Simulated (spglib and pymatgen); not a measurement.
```cif
data_As4Er4Ni4
_chemical_formula_sum 'Er4 Ni4 As4'
_space_group_name_H-M_alt 'P63/mmc'
_space_group_IT_number 194
_space_group_name_Hall '-P 6c 2c'
_cell_length_a 4.01062
_cell_length_b 4.01062
_cell_length_c 15.11552
_cell_angle_alpha 90.000
_cell_angle_beta 90.000
_cell_angle_gamma 120.000
loop_
_atom_site_label
_atom_site_type_symbol
_atom_site_symmetry_multiplicity
_atom_site_Wyckoff_symbol
_atom_site_fract_x
_atom_site_fract_y
_atom_site_fract_z
_atom_site_occupancy
Er1 Er 2 b 0.00000 0.00000 0.25000 1
Er2 Er 2 a 0.00000 0.00000 0.00000 1
Ni1 Ni 4 f 0.33333 0.66667 0.13560 1
As1 As 4 f 0.66667 0.33333 0.12022 1
```

Q: Compute the powder pattern for Cu Kα radiation (λ = 1.54184 Å).

A: Simulated powder pattern, Cu Kα, λ = 1.54184 Å (kinematic, ideal powder, no thermal factors, no anomalous dispersion; the 30 strongest lines at most, above 1 %, up to 2θ = 90°):

```csv
2θ (°),d (Å),I/Imax (%),hkl
25.65,3.473,18,(1 0 -1 0)
35.09,2.557,100,(1 0 -1 4)
45.22,2.005,42,(1 1 -2 0)
48.16,1.889,11,(0008)
52.71,1.737,2.7,(2 0 -2 0)
55.35,1.660,5.3,(1 0 -1 8)
58.49,1.578,23,(2 0 -2 4)
68.19,1.375,22,(1 1 -2 8)
71.92,1.313,2.2,(2 1 -3 0)
74.16,1.279,2.3,(2 0 -2 8)
76.88,1.240,20,(2 1 -3 4)
81.24,1.184,8.1,(1 0 -1 12)
83.50,1.158,6.9,(3 0 -3 0)
```

The structure is the DFT-relaxed one (GGA, GGA+U or r2SCAN) of Materials Project entry mp-1212933. Analysis: spglib and pymatgen, 0.01 Å.
